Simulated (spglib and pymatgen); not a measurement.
## CeSi$_{2}$Ni$_{9}$: a form to analyse

```
CeSi2Ni9
1.0
   -4.88564     4.88564     3.07705
    4.88564    -4.88564     3.07705
    4.88564     4.88564    -3.07705
Ce Si Ni
2 4 18
Cartesian
  4.88564   0.00000   1.53852
  0.00000   0.00000   3.07705
  0.00000   2.44282   0.76926
 -2.44282   4.88564   2.30778
  0.00000   7.32846   0.76926
  2.44282   4.88564   2.30778
  0.00000   0.00000   0.00000
  0.00000   4.88564   1.53852
  1.98103   3.67332   0.37891
  6.09796  -2.90461   1.91743
  2.90461   1.21232   3.45595
  3.67332   2.90461   1.91743
  1.98103   1.21232   1.15962
  1.21232   2.90461   2.69814
  7.79025  -1.21232   1.15962
  3.67332   1.98103  -0.37891
  7.79025   1.21232   1.15962
 -1.21232   2.90461   2.69814
  1.98103  -1.21232   1.15962
  6.09796   1.98103  -0.37891
  2.90461  -1.21232   3.45595
  3.67332  -2.90461   1.91743
  1.98103   6.09796   0.37891
  6.09796   2.90461   1.91743
```

Compute the reciprocal basis b1, b2, b3 (a_i·b_j = 2π δ_ij).

rows in 1/Å:
```
0.0000  0.6430  1.0210
0.6430  0.0000  1.0210
0.6430  0.6430  0.0000
```

Zone volume 0.8443 Å⁻³.

How many irreducible k-points remain of a Γ-centred 5×5×5 mesh, with time reversal?

18 of 125.

Structure: Materials Project mp-1191823, relaxed with DFT. (spglib and pymatgen; tolerance 0.01 Å.)
